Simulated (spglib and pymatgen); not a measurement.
## NaCrH8(NF3)2 in Fm-3m

```cif
data_H32Cr4F24N8Na4
_chemical_formula_sum 'Na4 Cr4 H32 N8 F24'
_space_group_name_H-M_alt 'Fm-3m'
_space_group_IT_number 225
_space_group_name_Hall '-F 4 2 3'
_cell_length_a 8.63620
_cell_length_b 8.63620
_cell_length_c 8.63620
_cell_angle_alpha 90.000
_cell_angle_beta 90.000
_cell_angle_gamma 90.000
loop_
_atom_site_label
_atom_site_type_symbol
_atom_site_symmetry_multiplicity
_atom_site_Wyckoff_symbol
_atom_site_fract_x
_atom_site_fract_y
_atom_site_fract_z
_atom_site_occupancy
Na1 Na 4 b 0.50000 0.50000 0.50000 1
Cr1 Cr 4 a 0.00000 0.00000 0.00000 1
H1 H 32 f 0.18137 0.18137 0.18137 1
N1 N 8 c 0.25000 0.25000 0.25000 1
F1 F 24 e 0.00000 0.00000 0.22554 1
```

Problem. Describe the stacking of atomic layers parallel to (211) and the surface mesh of an ideal cut.

Solution. Surface mesh 6.107 Å × 14.958 Å, angle 90.0°, area 91.35 Å². The stacking repeats (up to a lateral shift) every 1.763 Å. Layers (atoms within 0.1 Å grouped), per mesh:

```tsv
layer	height (Å)	atoms	gap to next (Å)
1	0.00	H2	0.31
2	0.31	H F2	0.17
3	0.48	F2 H	0.31
4	0.79	H2	0.31
5	1.11	F	0.17
6	1.28	N2 H2 Cr Na	0.17
7	1.45	F	0.31
```

Coordinates from mp-976447 of the Materials Project (computed, not measured). (spglib and pymatgen; tolerance 0.01 Å.)
